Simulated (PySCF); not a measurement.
Gas-phase reaction: O + H2 + 2 ZrCl3OH = ZrCl4.H2O + ZrCl2(OH)2

Method: PySCF energies (xtb for GFN2) plus ideal-gas RRHO corrections (1 bar). † marks an energy on the PBE0/def2-TZVP geometry and frequencies; other levels use their own. Open shells (unrestricted): O (multiplicity 3, electronic degeneracy 9); the rest are closed-shell singlets. GFN2 has no spin-polarisation term. Spin-orbit splitting is ignored; it lowers the true energy and changes the entropy of O. B3LYP is the form with VWN-RPA correlation. Zr: scalar-relativistic def2 core potential, no spin-orbit coupling. Adducts (ZrCl4.H2O) have no counterpoise correction, and HF, PBE, BLYP, B3LYP and PBE0 lack dispersion. ZrCl3OH, ZrCl4.H2O, ZrCl2(OH)2: computed as isolated molecules; such fragments, hydroxides, amides, oligomers or adducts are transient or little studied in the gas. The harmonic model lacks anharmonicity and excited electronic states, which grow with temperature; levels with a mode under 35 cm⁻¹ are left out. Soft modes under 120 cm⁻¹ make the harmonic entropy rough for ZrCl3OH, ZrCl4.H2O, ZrCl2(OH)2.

| level | ΔE electronic, kJ | ΔH°(298 K), kJ | ΔS°(298 K), J/K | ΔG°(600 K), kJ |
|---|---|---|---|---|
| B3LYP/def2-TZVP† | -536 | -504 | -225 | -369 |
| GFN2-xTB | -974 | -947 | -208 | -822 |
| HF/def2-TZVP† | -336 | -304 | -225 | -169 |
| PBE/def2-TZVP† | -577 | -545 | -225 | -410 |
| LDA/def2-TZVP† | -712 | -681 | -225 | -545 |
ΔH° is lowest at GFN2-xTB and highest at HF/def2-TZVP†. No reference value is set beside these.
